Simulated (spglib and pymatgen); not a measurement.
**Nd₂MgIrO₆: one structure**

Space group P2₁/c (No. 14); a = 5.522 Å, b = 5.731 Å, c = 9.609 Å, α = γ = 90.00°, β = 124.96°

| atom | site | symmetry | x | y | z |
|---|---|---|---|---|---|
| Nd | 4e | 1 | 0.7362 | 0.0579 | 0.2506 |
| Mg | 2a | -1 | 0.0000 | 0.0000 | 0.0000 |
| Ir | 2d | -1 | 0.5000 | 0.0000 | 0.5000 |
| O | 4e | 1 | 0.2511 | 0.2985 | 0.0498 |
| O | 4e | 1 | 0.1565 | 0.9709 | 0.2520 |
| O | 4e | 1 | 0.3542 | 0.7950 | 0.0503 |

### Question
Which reflections appear in the electron diffraction pattern down [010]?

### Answer
one of each Friedel pair, out to 0.76 1/Å (kinematic intensities, thin crystal, no double diffraction; above 0.5 % of the strongest):

```csv
hkl,g (1/Å),d (Å),I (%)
100,0.221,4.526,13
1 0 -2,0.221,4.517,3.6
002,0.254,3.937,4.7
2 0 -2,0.362,2.761,84
102,0.421,2.373,19
200,0.442,2.263,14
2 0 -4,0.443,2.258,14
004,0.508,1.969,100
3 0 -2,0.558,1.793,2.8
3 0 -4,0.558,1.792,3.6
202,0.623,1.604,45
2 0 -6,0.624,1.601,42
104,0.660,1.515,9.3
3 0 -6,0.664,1.506,6.8
4 0 -4,0.724,1.381,30
006,0.762,1.312,4.9
```

Coordinates from mp-1106213 of the Materials Project (computed, not measured). By spglib and pymatgen, symprec 0.01 Å.
